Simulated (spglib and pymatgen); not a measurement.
```cif
data_In4Li4O24Si8
_chemical_formula_sum 'Li4 In4 Si8 O24'
_space_group_name_H-M_alt 'C2/c'
_space_group_IT_number 15
_space_group_name_Hall '-C 2yc'
_cell_length_a 9.96768
_cell_length_b 9.21917
_cell_length_c 5.45187
_cell_angle_alpha 90.000
_cell_angle_beta 110.862
_cell_angle_gamma 90.000
loop_
_space_group_symop_operation_xyz
  'x, y, z'
  '-x, -y, -z'
  '-x, y, -z+1/2'
  'x, -y, z+1/2'
  'x+1/2, y+1/2, z'
  '-x+1/2, -y+1/2, -z'
  '-x+1/2, y+1/2, -z+1/2'
  'x+1/2, -y+1/2, z+1/2'
loop_
_atom_site_label
_atom_site_type_symbol
_atom_site_symmetry_multiplicity
_atom_site_Wyckoff_symbol
_atom_site_fract_x
_atom_site_fract_y
_atom_site_fract_z
_atom_site_occupancy
Li1 Li 4 e 0.00000 0.24259 0.25000 1
In1 In 4 e 0.00000 0.10980 0.75000 1
Si1 Si 8 f 0.30103 0.08452 0.28074 1
O1 O 8 f 0.35166 0.01721 0.04701 1
O2 O 8 f 0.12227 0.08338 0.16399 1
O3 O 8 f 0.37363 0.24163 0.36879 1
```

### Question
List the strongest reflections for Fe Kα radiation (λ = 1.93735 Å).

### Answer
Simulated powder pattern, Fe Kα, λ = 1.93735 Å (kinematic, ideal powder, no thermal factors, no anomalous dispersion; the 30 strongest lines at most, above 1 %, up to 2θ = 90°):

| 2θ (°) | d (Å) | I/Imax (%) | hkl |
|---|---|---|---|
| 17.00 | 6.552 | 100 | (110) |
| 24.01 | 4.657 | 17 | (200) |
| 24.20 | 4.622 | 45 | (-1 1 1) |
| 24.26 | 4.610 | 17 | (020) |
| 31.15 | 3.608 | 45 | (111) |
| 35.98 | 3.136 | 92 | (-2 2 1) |
| 38.44 | 2.942 | 55 | (310) |
| 38.77 | 2.918 | 13 | (130) |
| 42.65 | 2.664 | 26 | (-1 3 1) |
| 43.66 | 2.605 | 15 | (-1 1 2) |
| 44.70 | 2.547 | 24 | (002) |
| 45.85 | 2.487 | 30 | (221) |
| 47.22 | 2.419 | 6.3 | (131) |
| 51.77 | 2.219 | 20 | (-3 3 1) |
| 52.36 | 2.196 | 14 | (112) |
| 52.70 | 2.182 | 17 | (-4 2 1) |
| 53.84 | 2.139 | 12 | (-4 0 2) |
| 55.93 | 2.066 | 7.2 | (240) |
| 57.03 | 2.029 | 6.3 | (-2 4 1) |
| 59.23 | 1.960 | 7.7 | (202) |
| 59.62 | 1.948 | 7.4 | (-5 1 1) |
| 64.76 | 1.809 | 10 | (150) |
| 67.63 | 1.741 | 8.9 | (421) |
| 69.05 | 1.709 | 12 | (042) |
| 69.92 | 1.691 | 18 | (-2 2 3) |
| 70.79 | 1.672 | 12 | (-5 3 1) |
| 71.03 | 1.667 | 7.5 | (312) |
| 72.51 | 1.638 | 9.2 | (440) |
| 87.29 | 1.404 | 14 | (531) |
| 88.68 | 1.386 | 8.2 | (-7 1 2) |

The structure is the DFT-relaxed one (GGA, GGA+U or r2SCAN) of Materials Project entry mp-6240. Analysis: spglib and pymatgen, 0.01 Å.
